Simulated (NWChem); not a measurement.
System: C$_{2}$H$_{6}$O$_{2}$Si; SMILES C=CO[SiH2]O

NWChem input:

```
start job
memory heap 200 mb stack 900 mb global 1100 mb
geometry units angstroms noautosym nocenter noautoz
  C      0.340479    -2.764446    -0.047657
  C     -0.222820    -1.578528     0.179720
  O     -0.022276    -0.501105    -0.610152
  Si    -0.474506     1.083561    -0.321673
  O      0.789824     2.011182     0.199485
  H      1.009429    -2.917210    -0.897236
  H      0.128150    -3.600788     0.618907
  H     -0.901680    -1.422492     1.031552
  H     -1.572478     1.027678     0.691967
  H     -0.888033     1.666990    -1.614645
  H      1.186251     1.806242     1.051065
end
basis spherical
  * library pcsseg-1
end
dft
  xc slater vwn_5
  iterations 150
end
property
  shielding
  efieldgrad
end
task dft property
```

The geometry was optimised at PBE0/def2-SVP.

GIAO values for the isolated, static molecule; σ is the absolute isotropic shielding, δ = σ(reference) − σ with the isolated reference molecule computed at the same levels (13C: tetramethylsilane, 1H: tetramethylsilane, 29Si: tetramethylsilane).

Atoms are numbered as in the input.

### Question
What results follow from this input? (LDA (Slater exchange, VWN5)/pcSseg-1, GIAO.) Quantities: δ C1 (ppm); δ C2 (ppm); δ Si4 (ppm); δ H6 (ppm); δ H8 (ppm); δ H9 (ppm); δ H10 (ppm).

### Answer
The δ C1 (ppm) comes out as 101.9 and the δ C2 (ppm) is 158.1. The δ Si4 (ppm) is -16.7. The δ H6 (ppm) is 4.91. The δ H8 (ppm) is 6.51. The δ H9 (ppm) is 5.45 and the δ H10 (ppm) is 5.02.
